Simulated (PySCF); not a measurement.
Gas-phase reaction: 2 H₃SiPH₂ + P ⇌ 3 PH₂ + 2 SiH₂

Computed with PySCF and rigid-rotor harmonic-oscillator thermochemistry at 1 bar. † marks an energy on the PBE0/def2-TZVP geometry and frequencies. MP2 and CCSD(T) freeze the core. Open shells (unrestricted): P (multiplicity 4), PH₂ (multiplicity 2); the rest are closed-shell singlets. B3LYP is the form with VWN-RPA correlation. PH₂: computed as isolated molecules; such fragments, hydroxides, amides, oligomers or adducts are transient or little studied in the gas. MP2 isn't extrapolated to the basis-set limit; its ΔH°(298 K) is 585.3 kJ in def2-SVP and 604.7 kJ in def2-TZVPP. CCSD(T) isn't extrapolated to the basis-set limit; its ΔH°(298 K) is 534.8 kJ in def2-SVP and 550.4 kJ in def2-TZVPP. The harmonic model lacks anharmonicity and excited electronic states, which grow with temperature; levels with a mode under 35 cm⁻¹ are left out. Internal rotation in H₃SiPH₂ is treated as a harmonic vibration of one conformer, which makes the entropy rough.

| level | ΔE electronic, kJ | ΔH°(298 K), kJ | ΔS°(298 K), J/K | ΔG°(1600 K), kJ |
|---|---|---|---|---|
| B3LYP/def2-TZVP† | 538 | 499 | 330 | -2 |
| CCSD(T)/def2-SVP† | 573 | 535 | 330 | 33 |
| MP2/def2-SVP† | 624 | 585 | 330 | 84 |
| PBE/def2-TZVP† | 582 | 543 | 330 | 42 |
| ωB97X-V/def2-TZVP† | 599 | 560 | 330 | 59 |
ΔH° is lowest at B3LYP/def2-TZVP† and highest at MP2/def2-SVP†. No reference value is set beside these.
